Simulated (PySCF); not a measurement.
Lewis adducts of Ga(CH3)3. All species are isolated molecules in the gas phase. One relaxed conformer stands for each flexible species; it need not be the lowest. Strings in code marks are SMILES.

Calculation: M06-2X/def2-TZVP // PBE0-D3(BJ)/def2-SVP (PySCF). All candidates: neutral, multiplicity 1. Delta-SCF ions had no search for a lower state. 

- vertical ionisation energy (Delta-SCF) = 9.37 eV
- HOMO = -8.41 eV
- dipole moment = 1.56 D

Which member has these values?
A) [Ga(CH3)3(CO)]
B) `CO`
C) `N`
D) [Ga(CH3)3(CH3CN)]

A, [Ga(CH3)3(CO)]. The others give [Ga(CH3)3(CH3CN)]: 8.59 eV, -7.67 eV, 7.30 D; `N`: 11.00 eV, -9.31 eV, 1.80 D; `CO`: 11.04 eV, -9.59 eV, 1.70 D
